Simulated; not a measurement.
The lowest singlet and triplet of C2H4 (SMILES [CH]C); geometries from B3LYP-D3(BJ)/def2-TZVP, each state relaxed from the structure named, with no frequency check.
Singlet (charge 0, multiplicity 1):
```json
[
 {"atom": "C", "x (Å)": "0.7592", "y (Å)": "-0.4155", "z (Å)": "0.0414"},
 {"atom": "C", "x (Å)": "-0.5569", "y (Å)": "0.1806", "z (Å)": "-0.0839"},
 {"atom": "H", "x (Å)": "1.4807", "y (Å)": "0.4228", "z (Å)": "0.1017"},
 {"atom": "H", "x (Å)": "-0.6487", "y (Å)": "0.2931", "z (Å)": "1.0300"},
 {"atom": "H", "x (Å)": "-1.3622", "y (Å)": "-0.4943", "z (Å)": "-0.3768"},
 {"atom": "H", "x (Å)": "-0.6836", "y (Å)": "1.1877", "z (Å)": "-0.4998"}
]
```
Triplet (charge 0, multiplicity 3):
```xyz
6

C      0.79330    -0.28875    -0.10908
C     -0.59406     0.13850     0.04367
H      1.75275     0.14105     0.14000
H     -0.86476     0.29820     1.09750
H     -1.28308    -0.61378    -0.35218
H     -0.80033     1.07602    -0.49286
```

A positive gap puts the triplet lower; no zero-point energy. U- takes an unrestricted singlet (broken symmetry where lower, unprojected). The triplet is unrestricted in single-reference levels.

Cores are frozen in the correlated methods.

Programs: an electronic-structure code (Gaussian basis) for Hartree–Fock, density functionals and correlated methods. Values without a source in brackets are computed.

Problem. One of these levels gives 18.02 kcal/mol for the gap E(singlet) − E(triplet), adiabatic. Name it.
A. U-wB97M-V/def2-TZVPP
B. U-MP2/cc-pVTZ (spin-contaminated)
C. U-SVWN5/def2-TZVPP (spin-contaminated)
D. U-HF/cc-pVTZ (spin-contaminated)

Solution. D, U-HF/cc-pVTZ (spin-contaminated). The others give 3.68 (U-SVWN5/def2-TZVPP (spin-contaminated)), 1.61 (U-wB97M-V/def2-TZVPP), 9.66 (U-MP2/cc-pVTZ (spin-contaminated))

The program is a first-principles code.
